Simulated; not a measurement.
H4Si2, SMILES `[SiH2]=[SiH2]` (lower singlet) (charge 0, multiplicity 1). This singlet lies 1.08 eV below the relaxed triplet at the level composite: frozen-core CCSD(T) with HF/cc-pVQZ and the correlation energy extrapolated as X^-3 from cc-pVTZ and cc-pVQZ, plus CCSDT(Q) minus CCSD(T) in cc-pVDZ // B3LYP-D3(BJ)/def2-TZVP.

Cartesian coordinates (Å):
```xyz
6

Si     1.0761    -0.0831    -0.0262
Si    -1.0761     0.0831     0.0262
H      1.8508     0.1931     1.2026
H      1.8003     0.3112    -1.2535
H     -1.8003    -0.3112     1.2535
H     -1.8508    -0.1930    -1.2026
```
Charge 0, spin multiplicity 1.

Frozen-core energies in cc-pVTZ from the program at a geometry from B3LYP-D3(BJ)/def2-TZVP; the HF reference has <S^2> = 0.00 (restricted, and unstable towards unrestricted orbitals) and the T1 diagnostic is 0.018.

```
level    energy (Ha)
-------  -----------
HF        -580.13931
MP2       -580.38564
CCSD      -580.42740
CCSD(T)   -580.44071
```

Question: Estimate the energies of CCSDT and CCSDT(Q), and give each level's difference from CCSDT(Q).

Answer: 
```
level     energy (Ha)  difference from CCSDT(Q) (mHa)
--------  -----------  ------------------------------
MP2        -580.38564                           57.64
CCSD       -580.42740                           15.88
CCSD(T)    -580.44071                            2.57
CCSDT      -580.44233                            0.94
CCSDT(Q)   -580.44328                            0.00
```
